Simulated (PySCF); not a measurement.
Input file for PySCF: R-BP86/6-31G* on C2H6Ge (SMILES [CH3][Ge][CH3]), a point of a torsion scan.

```python
from pyscf import gto, scf, dft, mp
from pyscf.data.elements import chemcore

mol = gto.M(
    atom='''
    C     1.51632339   -0.10414727    0.01772968
    Ge    0.21683278    0.96109444   -1.13237081
    C     0.02090668   -0.45805817   -2.57292966
    H     1.76416929   -1.08362542   -0.38558615
    H     2.44403465    0.45520007    0.14447899
    H     1.10076095   -0.24360129    1.01641883
    H     0.99290711   -0.68841955   -3.00852228
    H    -0.64623083   -0.15547094   -3.37922770
    H    -0.37056336   -1.37847867   -2.14009448
    ''',
    basis='6-31g*',
    cart=True,
    charge=0, spin=0, verbose=3, max_memory=1800)
mf = dft.RKS(mol, xc='b88,p86')
mf.conv_tol = 1e-8
mf.max_cycle = 100
mf.kernel()
if not mf.converged:
    mf = mf.newton().run(mf.mo_coeff, mf.mo_occ)
```

### Question
Give the final energy of this run.

### Answer
-2156.7779 hartree.
